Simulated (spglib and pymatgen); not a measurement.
Simulated powder pattern, Cu Kα1, λ = 1.54056 Å (kinematic, ideal powder, no thermal factors, no anomalous dispersion; the 14 strongest lines at most, above 1 %, up to 2θ = 90°):

| 2θ (°) | I/Imax (%) |
|---|---|
| 9.74 | 3.8 |
| 35.01 | 100 |
| 39.70 | 17 |
| 41.11 | 32 |
| 58.48 | 22 |
| 59.54 | 10 |
| 69.03 | 13 |
| 70.97 | 24 |
| 73.96 | 11 |
| 85.56 | 1.8 |
| 89.20 | 3.4 |

Q: Pick the candidate that matches the pattern.
A) ZrCd, P4/nmm, origin choice 1 (No. 129), a = b = 3.1029 Å, c = 9.0733 Å, α = β = γ = 90.00°
B) CdSe, F-43m (No. 216), a = b = c = 6.1405 Å, α = β = γ = 90.00°
C) ZrCd3, Pm-3m (No. 221), a = b = c = 4.3902 Å, α = β = γ = 90.00°
D) ZrS2, P-3m1 (No. 164), a = b = 3.6914 Å, c = 6.0411 Å, α = β = 90.00°, γ = 120.00°

A: A, ZrCd, P4/nmm, origin choice 1 (No. 129), a = b = 3.1029 Å, c = 9.0733 Å, α = β = γ = 90.00°

Other candidates: ZrS2, DFT-relaxed, Materials Project mp-1186; CdSe, DFT-relaxed, Materials Project mp-2691; ZrCd3, DFT-relaxed, Materials Project mp-11313.

Coordinates from mp-1017540 of the Materials Project (computed, not measured). Analysis: spglib and pymatgen, 0.01 Å.
